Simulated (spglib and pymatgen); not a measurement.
```yaml
crystal:
  lattice:
    - [3.14234, 0.00000, 0.00000]
    - [0.00000, 3.14234, 0.00000]
    - [0.00000, 0.00000, 3.14234]
  atoms:
    - { symbol: Zn, position: [0.50000, 0.50000, 0.50000] }
    - { symbol: Ag, position: [0.00000, 0.00000, 0.00000] }
```

Task: Convert this structure to an XYZ file.

Result: 
```xyz
2
Lattice="3.1423 0.0000 0.0000 0.0000 3.1423 0.0000 0.0000 0.0000 3.1423" Properties=species:S:1:pos:R:3 pbc="T T T"
Zn     1.5712     1.5712     1.5712
Ag     0.0000     0.0000     0.0000
```

Coordinates from mp-1912 of the Materials Project (computed, not measured). (spglib and pymatgen; tolerance 0.01 Å.)
